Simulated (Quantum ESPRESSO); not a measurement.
# Quadrupole interaction in Rb2LiSbI6

```xyz
10
Lattice="0.0000 6.0123 6.0123 6.0123 0.0000 6.0123 6.0123 6.0123 0.0000" Properties=species:S:1:pos:R:3 pbc="T T T"
Rb     9.0184     9.0184     9.0184
Rb     3.0061     3.0061     3.0061
Li     6.0123     6.0123     6.0123
Sb     0.0000     0.0000     0.0000
I      3.0254     6.0123     6.0123
I      8.9992     6.0123     6.0123
I      6.0123     3.0254     6.0123
I      6.0123     8.9992     6.0123
I      6.0123     6.0123     3.0254
I      6.0123     6.0123     8.9992
```
The cell comes from the Materials Project (a computed structure). It is Rb2LiSbI6 in Fm-3m; whether this form has been observed was not checked. Stability against distortions was not tested.

Computed: field gradients by PBE PAW (JTH datasets; density from pw.x of a modified build of Quantum ESPRESSO, gradients reconstructed from it by a script), 20 Ha, k-mesh 4×4×4 through Γ.

```tsv
site	site symmetry	Vzz (10²¹ V/m²)	η_Q	∣C_Q∣ (MHz)
Rb (atoms 1, 2)	-43m	0	–	0 (⁸⁵Rb)
Li (atom 3)	m-3m	0	–	0 (⁷Li)
Sb (atom 4)	m-3m	0	–	0 (¹²¹Sb)
I (atoms 5, 6, 7, 8, 9, 10)	4mm	43.70	0.00	735 (¹²⁷I)
```

Quadrupole moments taken as inputs (sizes, barn, from the tables of PySCF and pymatgen): ⁸⁵Rb 0.276, ⁷Li 0.0401, ¹²¹Sb 0.543, ¹²⁷I 0.696.

Principal values are ordered |Vxx| ≤ |Vyy| ≤ |Vzz|, η = (Vxx − Vyy)/Vzz, and C_Q = eQVzz/h is given by its size. Cores are frozen. I had no test against all-electron runs. Spin–orbit coupling is left out, a limit on I.
